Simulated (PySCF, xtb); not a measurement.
2-methylbut-3-en-2-yl 2-methylprop-2-enoate (C9H14O2), SMILES C=CC(C)(C)OC(=O)C(=C)C.

Geometry: PBE0-D3(BJ)/def2-SVP. Other conformers were not sampled.

These are C-PCM-PBE0/def2-SVP run with PySCF 2.14.0 values and carry that method's errors.

The values are the electrostatic part of the solvation free energy, E(continuum) − E(gas) at the gas-phase geometry, in a cavity of scaled van der Waals radii (PySCF's table); cavitation and dispersion terms are not included. In vacuum the orbital gap is 6.29 eV. The dipole moment in vacuum is 1.69 D.

Computed values in water (ε = 78.36), 1-octanol (ε = 9.86), dimethylsulfoxide (ε = 46.83):
```json
[
 {"solvent": "water", "ε": "78.36", "ΔG(elec) (kcal/mol)": "-5.3", "dipole (D)": "2.45", "gap (eV)": "6.29"},
 {"solvent": "1-octanol", "ε": "9.86", "ΔG(elec) (kcal/mol)": "-4.7", "dipole (D)": "2.36", "gap (eV)": "6.29"},
 {"solvent": "dimethylsulfoxide", "ε": "46.83", "ΔG(elec) (kcal/mol)": "-5.2", "dipole (D)": "2.44", "gap (eV)": "6.29"}
]
```

For comparison, GFN2-xTB/ALPB(water) (xtb, at the GFN2-xTB geometry, all terms of that model) gives -5.0 kcal/mol.
